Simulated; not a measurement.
# NaSrYWO6 (F-43m): the dielectric response by several routes, part 2 of 2

How strongly does NaSrYWO6 (F-43m) screen? Routes: perturbation theory, a sum over states and the RPA step of G0W0.

Linear response on PBE, plane waves, PAW. Known limits of the many-body steps: not at the basis limit; no spin-orbit coupling.

So far. Step 2 (Response to a homogeneous field): One over ε∞ averages 0.22, near the quarter of exact exchange in PBE0. Step 3 (Independent-particle spectrum): The sum gives ε∞ = 5.02 without local fields.

**3. Independent-particle spectrum (continued)**

Level of this step: independent-particle optics on PBE, plane waves, PAW; PAW set soft_1.

Independent particles, no local fields, Gaussian width 0.2 eV. ε₁, xx=yy=zz against photon energy:

| photon energy (eV) | ε₁, xx=yy=zz |
| --- | --- |
| 0 | 4.98 |
| 1 | 5.12 |
| 2 | 5.68 |
| 3 | 8.28 |
| 4 | 6.95 |
| 5 | 1.17 |
| 6 | 3.32 |
| 7 | 3.51 |
| 8 | 2.41 |
| 9 | 1.19 |
| 10 | 0.225 |
| 11 | -0.570 |
| 12 | 0.195 |
| 13 | 0.536 |
| 14 | 1.08 |
| 15 | 0.746 |
| 16 | 0.640 |
| 17 | 0.723 |
| 18 | 0.878 |
| 19 | 1.09 |
| 20 | 0.858 |
| 21 | 1.43 |
| 22 | 1.92 |
| 23 | 0.507 |
| 24 | -0.226 |
| 25 | 0.199 |

**4. RPA screening from the G0W0 run**

G0W0 replaces the xc potential by the self-energy, built once from these orbitals. Only a window of levels is corrected, while the sums run over the empty bands that the input names. This step takes PAW set soft_1 files.

This step: G0W0 on PBE, plane waves, PAW; PAW set soft_1.

File input.yaml:

```yaml
crystal:
  lattice:
    - [0.0, 4.17201834, 4.17201834]
    - [4.17201834, 0.0, 4.17201834]
    - [4.17201834, 4.17201834, 0.0]
  atoms:
    - { symbol: Na, position: [0.25, 0.25, 0.25] }
    - { symbol: Sr, position: [0.75, 0.75, 0.75] }
    - { symbol: "Y", position: [0.5, 0.5, 0.5] }
    - { symbol: W, position: [0.0, 0.0, 0.0] }
    - { symbol: O, position: [0.76666543, 0.23333457, 0.23333457] }
    - { symbol: O, position: [0.23333457, 0.76666543, 0.76666543] }
    - { symbol: O, position: [0.76666543, 0.76666543, 0.23333457] }
    - { symbol: O, position: [0.23333457, 0.23333457, 0.76666543] }
    - { symbol: O, position: [0.23333457, 0.76666543, 0.23333457] }
    - { symbol: O, position: [0.76666543, 0.23333457, 0.76666543] }
kpoints:
  mp_grid: { grid: [4, 4, 4] }
hamiltonian:
  xc: pbe
  pseudopotentials: { kind: paw, paw: { folder: soft_1 } }
scf:
  occupations: { method: fixed }
gw:
  n_empty_bands: 796
  ecut_chi: 180.0
  qp_bands: [v3, c3]
  qp_kpoints: band_edges
  screening: { model: contour_deformation }
```

Run with:

```sh
> dft run input.yaml --threads 2 --pin off --max-ram 92160MiB --backend cuda --events-out ev --progress --plain --runs-dir out --devices 1 --max-vram 13GiB
```

Numbers of over 12 decimals in the logs are rounded to 6 here.

The program printed:

```text
GPUs: using 1 of 1 available (devices: 1).
[...]
GPU FFT provider: cuFFT
GPU libraries: cuBLAS 13.8.2, cuFFT 12.4.0, cuSOLVER 12.3.4
Crystal: 10 atoms, lattice volume = 145.234 Å³
Basis set: ecut = 420 eV, 2741 PW (Γ)
Bands: 50, of which v1, the nominal top of the filled ones, is band 40 counted from 1 (39 counted from 0)
Symmetry: 24 space group operations
[...]
k-points: 8 of 64 (time reversal used)
[...]
1    39      7.0506   -25.3618     4.4270   -20.2346  0.7180     6.3400     6.3504  root
[...]
7    40      6.9485   -25.2134     4.4788   -20.0201  0.7156     6.2226     6.2341  root
     7    41     10.5201   -14.9894    -4.4473   -20.2002  0.7655    11.2928    11.2836  root
     7    42     10.5978   -15.4789    -4.3719   -20.6246  0.7614    11.3810    11.3715  root
     7    43     11.1657   -16.8263    -4.5642   -22.2592  0.7436    12.0493    12.0343  root
[key lines of the parts left out:]
SCF converged after 10 iterations
Free energy (F): -22681.781533 eV
Fermi energy:    7.282232 eV
```

Elapsed: 32 s, on 1 × NVIDIA H100 80GB HBM3 (shared by 6 runs) with 2 threads of AMD EPYC 7R13 (Zen 3), shared host; peak memory 2.6 GiB; 45 s of CPU time.

This step gave:

```yaml
bands_summed: 836
rpa_eps_infinity_on_this_mesh_eigenvalues: 4.349, 4.349, 4.349
plane_waves_in_the_screening_matrix: 821
g0w0_gap_on_the_mesh: 3.797 eV
k_of_the_valence_top: 0, 0, 0
k_of_the_conduction_bottom: 0, -0.5, -0.5
starting_gap_on_the_mesh: 2.453 eV
least_direct_g0w0_gap_on_the_computed_points: 3.822 eV
```

The gap on the mesh goes from 2.45 eV to 3.80 eV, a correction of +1.34 eV. Between the two edge states, bare exchange in place of the xc potential would open the gap by 10.20 eV, and correlation takes back 8.86 eV.

Mean over the mesh in bins of 0.25 1/Å. The static inverse dielectric function, diagonal by length of q+G:

length of q+G (Å⁻¹), static inverse dielectric function, diagonal and a bar from the least value:
```
     0.33      0.258 
     0.56      0.305 ##
     0.80      0.358 ####
     1.26      0.480 #########
     1.49      0.543 ############
     1.75      0.604 ##############
     1.99      0.656 #################
     2.48      0.744 ####################
     2.74      0.780 ######################
     3.01      0.812 #######################
     3.25      0.836 ########################
     3.75      0.874 ##########################
     4.01      0.890 ##########################
     4.26      0.904 ###########################
     4.52      0.916 ###########################
     5.00      0.935 ############################
     5.25      0.944 #############################
     5.50      0.951 #############################
     5.75      0.958 #############################
     6.25      0.970 ##############################
     6.50      0.975 ##############################
     6.75      0.979 ##############################
```

**5. The values together**

Times are wall times on 1 × NVIDIA H100 80GB HBM3 (shared by 6 runs) with 2 threads of AMD EPYC 7R13 (Zen 3), shared host, good to a factor of about two.

| method | mesh | ε∞, low | middle | high | mean | time |
| --- | --- | --- | --- | --- | --- | --- |
| perturbation theory (local fields and xc kernel) | 4×4×4 (response on 64 points) | 4.54 | 4.54 | 4.54 | 4.54 | 35 s |
| sum over states (no local fields) | 6×6×6 | 5.02 | 5.02 | 5.02 | 5.02 | 28 s |
| RPA with local fields, on the GW mesh | 4×4×4 | 4.35 | 4.35 | 4.35 | 4.35 | 32 s |

**6. What came out**

* perturbation theory (local fields and xc kernel): 4.54, 4.54, 4.54
* sum over states (no local fields): 5.02, 5.02, 5.02
* RPA with local fields, on the GW mesh: 4.35, 4.35, 4.35

Mean Born effective charge: Na1 1.19, Sr2 2.58, Y3 5.19, W4 7.85, O5 -2.80 e. The most distinct maxima of the ε₂, xx=yy=zz lie at 4.2, 8.0 and 22.2 eV, the highest at 4.2 eV. Distinct peaks of the loss function, xx=yy=zz stand at 5.4, 12.0 and 16.4 eV; the one at 12 eV is strongest. The sum without local fields gives 5.02 in the mean against 4.54 by perturbation theory; local fields lower ε∞ and the xc kernel gives part of it back, though the sum also carries the error of its own mesh. The RPA values on the 4×4×4 mesh average 0.96 times those of perturbation theory (means 4.35 and 4.54). Without the xc kernel RPA should lie a little lower, as the mean does. PBE usually puts the gap too low, which tends to raise ε∞. Ions are clamped, so the lattice part of the static constant is not in these numbers.

[Paths, hosts, dates, memory and timing lines, banners, echoed tables and standing remarks are left out of the program output.]

[Logs are printed without paths, hosts, clocks, repeated set-up lines and the standing remarks that a program may print on its own settings, such as how far it seeks lower states.]

[Runs of the session that timed out or met a known fault of the program may be left out.]

[Cells called generated may have been cut or substituted from an entry of the Crystallography Open Database or the Materials Project.]

[Hosts, paths, dates, database ids (printed as entryN), source tags and the programs' standing remarks are cut or masked in the printed files.]
